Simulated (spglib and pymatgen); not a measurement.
# WO3: a form to analyse

A powder of WO3 is tetragonal.

Simulated powder pattern, Fe Kα, λ = 1.93735 Å (kinematic, ideal powder, no thermal factors, no anomalous dispersion; the 18 strongest lines at most, above 1 %, up to 2θ = 90°):

| 2θ (°) | I/Imax (%) |
|---|---|
| 28.87 | 50 |
| 29.58 | 100 |
| 33.17 | 6.0 |
| 35.85 | 12 |
| 41.81 | 49 |
| 42.33 | 26 |
| 52.04 | 16 |
| 56.64 | 6.3 |
| 59.81 | 6.9 |
| 61.40 | 16 |
| 64.04 | 9.2 |
| 68.13 | 13 |
| 69.24 | 16 |
| 69.61 | 16 |
| 71.23 | 5.3 |
| 75.98 | 6.3 |
| 77.05 | 16 |
| 79.80 | 9.5 |

Q: Assign Miller indices and find the cell.

A: Centring P, a = b = 7.589 Å, c = 3.886 Å, α = β = γ = 90.00°. Lines: 28.87° (001), 29.58° (200), 33.17° (210), 35.85° (111), 41.81° (201), 42.33° (220), 52.04° (221), 56.64° (311), 59.81° (002), 61.40° (400), 64.04° (112), 68.13° (202), 69.24° (401), 69.61° (420), 71.23° (411), 75.98° (222), 77.05° (421), 79.80° (312). The structure behind the pattern has space group P-42₁m (No. 113); the lines alone need not fix it.

The structure is the DFT-relaxed one (GGA, GGA+U or r2SCAN) of Materials Project entry mp-559122. Worked out with spglib and pymatgen to 0.01 Å.
